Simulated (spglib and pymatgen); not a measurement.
Simulated powder pattern, Cu Kα, λ = 1.54184 Å (kinematic, ideal powder, no thermal factors, no anomalous dispersion; the 14 strongest lines at most, above 1 %, up to 2θ = 90°):

| 2θ (°) | I/Imax (%) |
|---|---|
| 30.60 | 100 |
| 37.71 | 13 |
| 43.83 | 45 |
| 54.40 | 39 |
| 63.71 | 26 |
| 72.33 | 16 |
| 76.47 | 3.5 |
| 80.54 | 8.3 |
| 88.57 | 20 |

Task: Which structure gives this pattern?
(A) Rb2CuNiF6, Fm-3m (No. 225), a = b = c = 8.2626 Å, α = β = γ = 90.00°
(B) Rb2CuPdF6, Fm-3m (No. 225), a = b = c = 8.4965 Å, α = β = γ = 90.00°
(C) RbVCuF6, Pnma (No. 62), a = 6.9710 Å, b = 7.6674 Å, c = 10.4518 Å, α = β = γ = 90.00°
(D) Rb2MnCuF6, Fm-3m (No. 225), a = b = c = 8.4173 Å, α = β = γ = 90.00°

Result: A, Rb2CuNiF6, Fm-3m (No. 225), a = b = c = 8.2626 Å, α = β = γ = 90.00°

Other candidates: RbVCuF6, DFT-relaxed, Materials Project mp-1209206; Rb2MnCuF6, DFT-relaxed, Materials Project mp-1113808; Rb2CuPdF6, DFT-relaxed, Materials Project mp-1111483.

Coordinates from mp-1113474 of the Materials Project (computed, not measured). Analysis: spglib and pymatgen, 0.01 Å.
